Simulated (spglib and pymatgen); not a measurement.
**Cs3(SeO4)2 in C2/m**

Space group C2/m (No. 12); a = 10.873 Å, b = 6.389 Å, c = 8.209 Å, α = γ = 90.00°, β = 110.60°

```csv
atom,site,symmetry,x,y,z
Cs,2a,2/m,0.0000,0.0000,0.0000
Cs,4i,m,0.1967,0.0000,0.6111
Se,4i,m,0.4356,0.0000,0.2303
O,8j,1,0.0205,0.2873,0.3094
O,4i,m,0.3965,0.0000,0.0090
O,4i,m,0.2920,0.0000,0.2558
```

### Question
Describe the stacking of atomic layers parallel to (010) and the surface mesh of an ideal cut.

### Answer
Surface mesh 8.209 Å × 10.873 Å, angle 110.6°, area 83.55 Å². The stacking repeats (up to a lateral shift) every 3.195 Å. Layers (atoms within 0.1 Å grouped), per mesh:

| layer | height (Å) | atoms | gap to next (Å) |
|---|---|---|---|
| 1 | 0.00 | Cs3 O4 Se2 | 1.36 |
| 2 | 1.36 | O2 | 0.48 |
| 3 | 1.84 | O2 | 1.36 |

The structure is the DFT-relaxed one (GGA, GGA+U or r2SCAN) of Materials Project entry mp-1214772. Worked out with spglib and pymatgen to 0.01 Å.
